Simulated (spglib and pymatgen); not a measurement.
LaGaNi structure problem

```cif
data_Ga4La4Ni4
_chemical_formula_sum 'La4 Ga4 Ni4'
_space_group_name_H-M_alt 'P21/c'
_space_group_IT_number 14
_space_group_name_Hall '-P 2ybc'
_cell_length_a 6.08253
_cell_length_b 6.42555
_cell_length_c 7.78362
_cell_angle_alpha 90.000
_cell_angle_beta 123.932
_cell_angle_gamma 90.000
loop_
_space_group_symop_operation_xyz
  'x, y, z'
  '-x, -y, -z'
  '-x, y+1/2, -z+1/2'
  'x, -y+1/2, z+1/2'
loop_
_atom_site_label
_atom_site_type_symbol
_atom_site_symmetry_multiplicity
_atom_site_Wyckoff_symbol
_atom_site_fract_x
_atom_site_fract_y
_atom_site_fract_z
_atom_site_occupancy
La1 La 4 e 0.28501 0.14841 0.08367 1
Ga1 Ga 4 e 0.76100 0.36268 0.07857 1
Ni1 Ni 4 e 0.13301 0.59213 0.17764 1
```

### Question
List the strongest reflections for Ag Kα radiation (λ = 0.560885 Å).

### Answer
Simulated powder pattern, Ag Kα, λ = 0.560885 Å (kinematic, ideal powder, no thermal factors, no anomalous dispersion; the 30 strongest lines at most, above 1 %, up to 2θ = 30°):

```
2θ (°)  I/Imax (%)             hkl
------  ----------  --------------
8.30           9.8        (-1 0 2)
9.70            28        (-1 1 2)
9.96            11           (002)
10.96           20        (-2 0 2)
11.16           45           (012)
11.19           25           (021)
11.23           12           (111)
11.42          100        (-1 2 1)
11.90           20        (-2 1 1)
12.05           45        (-2 1 2)
12.76           51           (200)
13.53           63        (-1 1 3)
13.72           17           (210)
14.20           86           (121)
14.54           15           (102)
17.22           24        (-3 1 3)
17.40           33        (-2 1 4)
18.13           13           (131)
19.31           17        (-3 2 3)
19.65           29        (-1 3 3)
19.68           15        (-3 2 1)
20.11           18           (040)
20.63           21           (014)
20.80           12           (212)
21.69           14  (-4 0 2)+(320)
22.38           15        (-3 3 3)
22.98           11           (311)
23.89           13           (240)
24.57           13           (133)
27.17          9.7           (052)
```

Coordinates from mp-1102982 of the Materials Project (computed, not measured). Worked out with spglib and pymatgen to 0.01 Å.
